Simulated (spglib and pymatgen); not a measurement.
Space group Fm-3m (No. 225); a = 8.665 Å, b = 8.665 Å, c = 8.665 Å, α = 90.00°, β = 90.00°, γ = 90.00°

```csv
atom,site,symmetry,x,y,z
K,8c,-43m,0.2500,0.2500,0.2500
Mn,4a,m-3m,0.0000,0.0000,0.0000
Ag,4b,m-3m,0.5000,0.5000,0.5000
F,24e,4m.m,0.0000,0.0000,0.2268
```

### Question
Which lines does a powder of this crystal give with neutron radiation (λ = 1.5401 Å)?

### Answer
Simulated powder pattern, neutron, λ = 1.5401 Å (kinematic, ideal powder, no thermal factors, coherent scattering alone; the 30 strongest lines at most, above 1 %, up to 2θ = 90°):

```json
[
 {"2θ (°)": "17.71", "d (Å)": "5.003", "I/Imax (%)": "6.1", "hkl": "(111)"},
 {"2θ (°)": "20.48", "d (Å)": "4.333", "I/Imax (%)": "6.8", "hkl": "(200)"},
 {"2θ (°)": "34.28", "d (Å)": "2.613", "I/Imax (%)": "29", "hkl": "(311)"},
 {"2θ (°)": "35.86", "d (Å)": "2.501", "I/Imax (%)": "100", "hkl": "(222)"},
 {"2θ (°)": "41.64", "d (Å)": "2.166", "I/Imax (%)": "70", "hkl": "(400)"},
 {"2θ (°)": "45.58", "d (Å)": "1.988", "I/Imax (%)": "43", "hkl": "(331)"},
 {"2θ (°)": "46.83", "d (Å)": "1.938", "I/Imax (%)": "3.0", "hkl": "(420)"},
 {"2θ (°)": "55.00", "d (Å)": "1.668", "I/Imax (%)": "20", "hkl": "(333)+(511)"},
 {"2θ (°)": "60.36", "d (Å)": "1.532", "I/Imax (%)": "69", "hkl": "(440)"},
 {"2θ (°)": "63.44", "d (Å)": "1.465", "I/Imax (%)": "4.5", "hkl": "(531)"},
 {"2θ (°)": "64.44", "d (Å)": "1.444", "I/Imax (%)": "2.7", "hkl": "(600)+(442)"},
 {"2θ (°)": "71.29", "d (Å)": "1.321", "I/Imax (%)": "9.5", "hkl": "(533)"},
 {"2θ (°)": "72.24", "d (Å)": "1.306", "I/Imax (%)": "79", "hkl": "(622)"},
 {"2θ (°)": "76.00", "d (Å)": "1.251", "I/Imax (%)": "31", "hkl": "(444)"},
 {"2θ (°)": "78.79", "d (Å)": "1.213", "I/Imax (%)": "19", "hkl": "(711)+(551)"},
 {"2θ (°)": "79.71", "d (Å)": "1.202", "I/Imax (%)": "4.2", "hkl": "(640)"},
 {"2θ (°)": "86.09", "d (Å)": "1.128", "I/Imax (%)": "56", "hkl": "(731)+(553)"}
]
```

The structure is the DFT-relaxed one (GGA, GGA+U or r2SCAN) of Materials Project entry mp-1112281. By spglib and pymatgen, symprec 0.01 Å.
